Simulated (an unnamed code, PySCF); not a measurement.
Spin states of HORu (SMILES [OH][Ru]), each relaxed with B3LYP-D3(BJ)/def2-TZVP.
State 1 (charge 0, multiplicity 4):
```json
[
 {"atom": "Ru", "x (Å)": "-0.9182", "y (Å)": "-0.6818", "z (Å)": "-0.8918"},
 {"atom": "O", "x (Å)": "0.3052", "y (Å)": "-0.0971", "z (Å)": "0.4418"},
 {"atom": "H", "x (Å)": "0.5798", "y (Å)": "0.8262", "z (Å)": "0.3797"}
]
```
State 2 (charge 0, multiplicity 6):
| atom | x (Å) | y (Å) | z (Å) |
|---|---|---|---|
| Ru | -0.9757 | -0.7859 | -0.9196 |
| O | 0.2663 | -0.0136 | 0.3528 |
| H | 0.6762 | 0.8468 | 0.4965 |

Singlets are restricted, other states unrestricted; no spin–orbit coupling, no relativity up to Kr; see below for the cores. The largest T1 diagnostic is 0.060.

Correlated levels freeze the inner cores; with def2 sets outer-core shells near the valence are correlated too.

Codes used: unnamed code; PySCF for the dispersion terms.  In def2 rows elements past Kr take small-core potentials, without spin–orbit coupling.

```tsv
level	energy of the multiplicity-6 state less that of the multiplicity-4 state (kJ/mol)
PBE/def2-TZVPP	57.8
PBE-D4/def2-TZVPP	57.8
BLYP/def2-TZVPP	70.3
r2SCAN/def2-TZVPP	25.0
B97M-V/def2-TZVPP	40.9
PBE0-D3(BJ)/def2-TZVPP	40.5
BHLYP/def2-TZVPP	36.6
BHLYP-D3(BJ)/def2-TZVPP	36.7
B2PLYP/def2-TZVPP	(withheld)
```

**Question.** Fill in the missing entries.

**Answer.** 
- B2PLYP/def2-TZVPP, energy of the multiplicity-6 state less that of the multiplicity-4 state (kJ/mol): 47.0
